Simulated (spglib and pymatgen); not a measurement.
```cif
data_Ir4La4P4
_chemical_formula_sum 'La4 P4 Ir4'
_space_group_name_H-M_alt 'I41md'
_space_group_IT_number 109
_space_group_name_Hall 'I 4bw -2'
_cell_length_a 4.16117
_cell_length_b 4.16117
_cell_length_c 14.30407
_cell_angle_alpha 90.000
_cell_angle_beta 90.000
_cell_angle_gamma 90.000
loop_
_atom_site_label
_atom_site_type_symbol
_atom_site_symmetry_multiplicity
_atom_site_Wyckoff_symbol
_atom_site_fract_x
_atom_site_fract_y
_atom_site_fract_z
_atom_site_occupancy
La1 La 4 a 0.00000 0.00000 0.25079 1
P1 P 4 a 0.00000 0.00000 0.82971 1
Ir1 Ir 4 a 0.00000 0.00000 0.66209 1
```

What layers does a cut along (001) meet, and what is the surface unit cell?

Surface mesh 4.161 Å × 4.161 Å, angle 90.0°, area 17.32 Å². The stacking repeats (up to a lateral shift) every 7.152 Å. Layers (atoms within 0.1 Å grouped), per mesh:

```json
[
 {"layer": "1", "height (Å)": "0.00", "atoms": "La", "gap to next (Å)": "1.13"},
 {"layer": "2", "height (Å)": "1.13", "atoms": "P", "gap to next (Å)": "1.18"},
 {"layer": "3", "height (Å)": "2.31", "atoms": "Ir", "gap to next (Å)": "1.27"},
 {"layer": "4", "height (Å)": "3.58", "atoms": "La", "gap to next (Å)": "1.13"},
 {"layer": "5", "height (Å)": "4.70", "atoms": "P", "gap to next (Å)": "1.18"},
 {"layer": "6", "height (Å)": "5.88", "atoms": "Ir", "gap to next (Å)": "1.27"}
]
```

The structure is the DFT-relaxed one (GGA, GGA+U or r2SCAN) of Materials Project entry mp-12919. By spglib and pymatgen, symprec 0.01 Å.
